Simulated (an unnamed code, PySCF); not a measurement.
Isomers of C4H10O: 1 is OC(C)(C)C, 2 is CCCCO; one conformer of each (the lowest of an xTB search), B3LYP-D3(BJ)/def2-TZVP minima.
Isomer 1 (charge 0, multiplicity 1, Z-matrix in Å and degrees):
```
C
O 1 1.4393
H 2 0.9639 1 108.34
C 1 1.5234 2 104.98 3 -179.92
H 4 1.0905 1 110.20 2 -59.62
H 4 1.0905 5 108.31 1 -120.63
H 4 1.0909 5 108.68 6 -117.91
C 1 1.5288 2 109.54 3 -60.80
H 8 1.0905 1 110.20 2 -56.99
H 8 1.0918 9 108.61 1 122.03
H 8 1.0933 9 108.33 10 116.76
C 1 1.5288 2 109.54 3 60.96
H 12 1.0905 1 110.20 2 57.14
H 12 1.0918 13 108.61 1 -122.03
H 12 1.0933 13 108.32 14 -116.76
```
Isomer 2 (charge 0, multiplicity 1):
```xyz
15

C      2.064     0.154    -0.449
C      0.670     0.568     0.011
C     -0.292    -0.611     0.129
C     -1.704    -0.214     0.539
O     -2.338     0.655    -0.397
H      2.514    -0.562     0.243
H      2.732     1.014    -0.519
H      2.028    -0.319    -1.434
H      0.736     1.069     0.983
H      0.250     1.302    -0.681
H     -0.336    -1.149    -0.827
H      0.089    -1.331     0.863
H     -1.681     0.344     1.477
H     -2.314    -1.110     0.704
H     -2.418     0.190    -1.237
```

No zero-point or thermal terms.

Rows in 3-21G, 6-31G* carry no dispersion term and start afresh at each structure (6-31G* with six Cartesian d functions).

Programs: unnamed code (Gaussian orbitals); PySCF for 3-21G rows, 6-31G* rows, the dispersion terms.

Task: One of these levels gives 6.31 kcal/mol for the electronic energy of isomer 2 less that of isomer 1. Which one is it?
(A) BP86/6-31G*
(B) HF/3-21G
(C) PBE-D3(BJ)/def2-TZVPP

Result: C, PBE-D3(BJ)/def2-TZVPP. The others give 7.16 (HF/3-21G), 5.63 (BP86/6-31G*)

The unnamed code is a first-principles code.
